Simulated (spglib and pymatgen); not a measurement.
BaTbF₆ structure problem

```xyz
16
Lattice="3.9896 -6.0899 0.0000 3.9896 6.0899 0.0000 0.0000 0.0000 5.5093" Properties=species:S:1:pos:R:3 pbc="T T T"
Ba     3.9896    -3.0449     2.3126
Ba     3.9896     3.0449     3.1966
Tb     1.9948     0.0000     0.0000
Tb     5.9843     0.0000     0.0000
F      2.4130     1.7285     1.4077
F      5.5662    -1.7285     4.1016
F      1.5766    -1.7285     1.4077
F      6.4025     1.7285     4.1016
F      2.4130    -1.7285     4.1016
F      5.5662     1.7285     1.4077
F      1.5766     1.7285     4.1016
F      6.4025    -1.7285     1.4077
F      3.9896    -0.6864     1.0171
F      3.9896     0.6864     4.4922
F      3.9896    -5.4034     1.0171
F      3.9896     5.4034     4.4922
```

Problem. Reduce this cell to its standard setting and name the space group.

Solution. Orthorhombic, point group mmm, Pearson symbol oS32; the primitive cell holds 16 atoms. Sites, in one of the equivalent choices of origin:

Space group Cmme (No. 67); a = 7.9791 Å, b = 12.1797 Å, c = 5.5093 Å, α = 90.00°, β = 90.00°, γ = 90.00°

```csv
atom,site,symmetry,x,y,z
Ba,4g,mm2,0.0000,0.2500,0.4198
Tb,4a,222,0.2500,0.0000,0.0000
F,16o,1,0.3024,0.1419,0.2555
F,8m,m..,0.0000,0.0564,0.1846
```

Coordinates from mp-8573 of the Materials Project (computed, not measured). (spglib and pymatgen; tolerance 0.01 Å.)
